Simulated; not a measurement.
## Worked example: self-consistent single point of MgO (P1, 2 atoms in the cell) in the unnamed code

Computed with PBE (plane waves, PAW; the unnamed code).

Input:

Input for the unnamed code:
```yaml
crystal:
  lattice:
    - [0.00000000, 2.09700000, 2.09700000]
    - [2.09700000, 0.00000000, 2.09700000]
    - [2.09700000, 2.09700000, 0.00000000]
  atoms:
    - { symbol: Mg, position: [0.00189100, -0.00762200, 0.00678600] }
    - { symbol: O, position: [0.49810900, 0.50762200, 0.49321400] }
kpoints:
  mp_grid:
    grid: [11, 11, 11]
hamiltonian:
  xc: pbe
  pseudopotentials:
    kind: paw
scf:
  occupations:
    method: fixed
output:
  forces: true
  eigenvalues: true
  stress: true
```

Output (repeated stretches shortened):

```
WARN basis.ecutwfc = 420 eV, the default
WARN dft: RAYON_NUM_THREADS=1 ignored (pool sized by the plan → 1); use --threads N
Pseudopotentials: kind: paw
Pseudopotential: Mg, paw, valence charge 10
Pseudopotential: O, paw, valence charge 6
Crystal: 2 atoms, lattice volume = 18.443 Å³
Basis set: ecut = 420 eV, 339 PW (Γ), exchange–correlation on 40×40×40 points (8 copies of the dense FFT grid, shifted against one another)
Bands: 12, of which v1, the nominal top of the filled ones, is band 8 counted from 1 (7 counted from 0)
Symmetry: 1 space group operations
Space group: P1 (ITA 1), of the structure as read, at distance tolerance 2.6e-5 Å
k-points: 666 of 1331 (time reversal used)
Initial density: superposition of atomic densities (neutral atoms: chi_scale 0, normalization atom), corrected by the library's trained network
Initial wavefunctions: pseudopotential atomic-orbital guess
Eigensolver: davidson
Functional: x = pbe(κ = 0.804, μ = 0.2195149727645171), c = pbe(β = 0.06672455060314922)
SCF iter   1: F=—  HF=-2494.116743 eV  |F-HF|=—  |Δ(HF+E_count)|=         —  Δρ=6.01e-4  dr2=1.20e-5  ethr=1.77e-3  ⟨swp⟩=4.7  Hψ=41749  notcnv=0  defer=1143
all-band conjugate gradients solve this SCF's bands
preconditioner: auto → none
SCF iter   2: F=—  HF=-2494.116791 eV  |F-HF|=—  |Δ(HF+E_count)|=   4.82e-5  Δρ=3.54e-4  dr2=6.99e-6  ethr=7.49e-8  ⟨swp⟩=3.1  Hψ=23232  notcnv=0  defer=1332
SCF iter   3: F=—  HF=-2494.116818 eV  |F-HF|=—  |Δ(HF+E_count)|=   2.67e-5  Δρ=1.70e-4  dr2=1.04e-6  ethr=4.37e-8  ⟨swp⟩=2.0  Hψ=12277  notcnv=0  defer=1332
SCF iter   4: F=—  HF=-2494.116828 eV  |F-HF|=—  |Δ(HF+E_count)|=   1.01e-5  Δρ=6.59e-5  dr2=4.07e-7  ethr=6.51e-9  ⟨swp⟩=2.0  Hψ=12247  notcnv=0  defer=1332
iter 5 did not close the SCF: its close was put off for the readings that it lacked (scf_convergence_deferred on its scf_iter line)
SCF iter   5: F=-2494.116829 eV  HF=-2494.116829 eV  |F-HF|=3.16e-8  |Δ(HF+E_count)|=   1.15e-6  Δρ=1.89e-5  dr2=3.08e-8  ethr=2.54e-9  ⟨swp⟩=2.0  Hψ=10656  notcnv=0  defer=1332
SCF iter   6: F=-2494.116829 eV  HF=-2494.116829 eV  |F-HF|=1.02e-10  |Δ(HF+E_count)|=   1.34e-8  Δρ=1.29e-6  dr2=1.16e-10  ethr=1.92e-10  ⟨swp⟩=5.7  Hψ=40621  notcnv=0
SCF 1 converged in 6 iterations: F = -2494.116829 eV  dr2 = 1.16e-10
SCF converged after 6 iterations
Free energy (F): -2494.116829 eV
Harris-Foulkes:  -2494.116829 eV  (|F-HF|=1.02e-10)
Internal energy: -2494.116829 eV  (E = F + TS)
E sigma→0 (E₀):  -2494.116829 eV
Fermi energy:    8.294638 eV
--- Per-component energies (eV) ---
  E_band       = -289.814196
  E_kinetic    = 256.247960
  E_local      = -1594.680351  (includes V_loc(G=0)·N_el)
  E_nonlocal   = 142.847653
  E_hartree    = 551.670883
  E_xc         = -105.416188
  E_vxc        = -135.103691  (∫ρ·V_xc dr)
  E_paw        = -450.057590  (= ΣΔE_a)
  E_vpaw       = -62.469745  (= ΣTr[D̂ρ^β])
  E_aug_tail   = 0.002514  (compensation charges beyond the density's cutoff)
  E_ewald      = -1294.731709
  E_smearing   = -0.000000  (= −TS)
  E_closure    = -0.000000  (closes the sum)
  Σ components = -2494.116829   (vs F -2494.116829, Δ=0.00e0)
--- Forces (eV/Å), atoms counted from 1 ---
  atom   1  Mg     0.02016925    -0.21240478     0.13913605
  atom   2  O     -0.02016962     0.21240862    -0.13913859
  max |Σ_I F_I| component: 3.84e-6 eV/Å
--- Stress (GPa, compression-positive) ---
        6.860701       0.008486      -0.005573
        0.008486       7.360817       0.058424
       -0.005573       0.058424       7.075844
  P = ⅓ Tr σ = 7.0991 GPa (70.991 kbar)
  The stress holds the Pulay correction. Without it, at fixed plane waves, as pw.x and ABINIT print it: P = 6.4961 GPa
--- Band table (eV; the first three rows and the last of 666) ---
  k-point 0: bands = ["-63.9534", "-30.6730", "-30.6727", "-30.6724", "-9.0228", "8.2914", "8.2941", "8.2946", "13.1629", "24.1918", "24.1995", "24.2035"]
  k-point 1: bands = ["-63.9526", "-30.6802", "-30.6735", "-30.6731", "-8.9302", "7.7435", "8.2346", "8.2381", "13.6926", "23.0970", "24.3952", "24.4057"]
  k-point 2: bands = ["-63.9507", "-30.6998", "-30.6755", "-30.6750", "-8.6716", "6.5680", "8.0855", "8.0891", "14.7672", "21.6462", "24.8503", "24.8598"]
  k-point 665: bands = ["-63.9438", "-30.7608", "-30.6866", "-30.6831", "-7.6448", "3.7600", "7.3180", "7.5916", "16.6871", "20.9601", "23.8395", "25.0163"]
```

The run converged in 6 iterations.

The starting cell comes from a database of computed structures (which also holds hypothetical and non-ambient phases and stackings), without a prior relaxation at this level. Its atoms were displaced at random from the sites of space group no. 225. With a pressure of about 7 GPa the cell is away from its equilibrium volume at this level. The unnamed code's pressure includes its estimate of the finite-basis (Pulay) stress. Without the estimate this run gives 6.50 GPa.
